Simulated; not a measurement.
## Several settings converged on Si2Ru (P4mm, 3 atoms in the cell)

```
Si2Ru
1.0
    2.88863     0.00000     0.00000
    0.00000     2.88863     0.00000
    0.00000     0.00000     5.29526
Si Ru
2 1
Direct
  0.50000   0.50000   0.72995
  0.50000   0.50000   0.27949
  0.00000   0.00000   0.00000
```

Base method: LDA (PW92), default PAW files made with PBE (plane waves).

Base settings: basis.ecutwfc = 420 eV; kpoints.mp_grid.grid = 11 11 6; hamiltonian.xc = lda; hamiltonian.pseudopotentials = {kind: paw} (the program's default PAW files); scf.occupations.method = fermi_dirac; scf.occupations.width = 0.1 eV.

The count of work is k-points × plane waves × bands × iterations; it is no time. 

**The cutoff for other potential files**

Level: DFT, LDA (PW92), plane waves, harder PAW files (source: dft) made with PBE.

In this ladder: hamiltonian.pseudopotentials = {kind: paw, source: dft}.

The second cell is the first with its lattice scaled by 0.98.

The mesh stays at the base's, so the ladder's end is converged at best in this setting alone.

The first pressure column holds the program's estimate of the finite-basis (Pulay) stress, which hides part of the cutoff error; the other is without it.

Only quantities that move along the ladder and can be compared are tabulated.

```csv
basis.ecutwfc,free energy less the last step's (meV/atom),energy of the compressed cell less the first (meV/atom),pressure (GPa),pressure without the Pulay estimate (GPa),largest difference of a force vector from the last step's (eV/Å),count of work / last
295 eV,4393.26,-34.70,-10.99,-173.37,0.153,0.12
365 eV,1219.33,-19.92,-9.40,-71.88,0.105,0.16
460 eV,167.61,-19.46,-9.00,-21.74,0.006,0.21
560 eV,13.98,-19.10,-8.90,-10.33,0.001,0.28
660 eV,2.37,-19.25,-8.90,-8.97,0.000,0.35
790 eV,1.66,-19.25,-8.90,-8.92,0.000,0.46
990 eV,0.97,-19.26,-8.90,-8.93,0.000,0.65
1320 eV,0.00,-19.26,-8.90,-8.91,0.000,1.0
```

Coarsest basis.ecutwfc that holds the energy of the compressed cell less the first within 0.5 meV/atom of the last step, with all finer ones: 460 eV, at 0.21 of the last step's count of work; the step before is off by 0.66 meV/atom.

Coarsest basis.ecutwfc that holds the pressure within 0.05 GPa of the last step, with all finer ones: 560 eV, at 0.28 of the last step's count of work; the step before is off by 0.10 GPa.

Coarsest basis.ecutwfc that holds the pressure without the Pulay estimate within 1 GPa of the last step, with all finer ones: 660 eV, at 0.35 of the last step's count of work; the step before is off by 1.4 GPa.

The energy difference between the two cells stays within 1 meV/atom of the last step's from 365 eV on, the total only from 990 eV on: much of the error is common to both cells and cancels.

At the lowest cutoff the pressure without the Pulay estimate lies 164 GPa under the last step's, the usual sign of Pulay stress in an incomplete plane-wave basis.

**The relaxed cell against the cutoff**

On Si₂Ru (P4/mmm, 3 atoms in the cell): atoms on their sites.

In this ladder: relax = cell and atoms.

The mesh stays at the base's, so the ladder's end is converged at best in this setting alone.

Only quantities that move along the ladder and can be compared are tabulated.

```tsv
basis.ecutwfc	relaxed volume (Å³/atom)	relaxation steps
210 eV	14.091	33
250 eV	13.951	19
295 eV	13.937	13
355 eV	13.935	8
420 eV	13.932	6
505 eV	13.931	6
630 eV	13.931	6
840 eV	13.931	6
```

Coarsest basis.ecutwfc that holds the relaxed volume within 0.014 Å³/atom of the last step, with all finer ones: 295 eV; the step before is off by 0.020 Å³/atom.

At the lowest cutoff the cell relaxes to a volume 1.1 % larger than at the highest. The program relaxes on a stress corrected for the finite basis.

On the base run: the starting cell comes from a database of computed structures (which also holds hypothetical and non-ambient phases and stackings), without a prior relaxation at this level. Its lattice was rescaled by up to half a per cent. One atom was moved a little off its site on purpose. Spin polarisation is off.

Keys are those of the program.
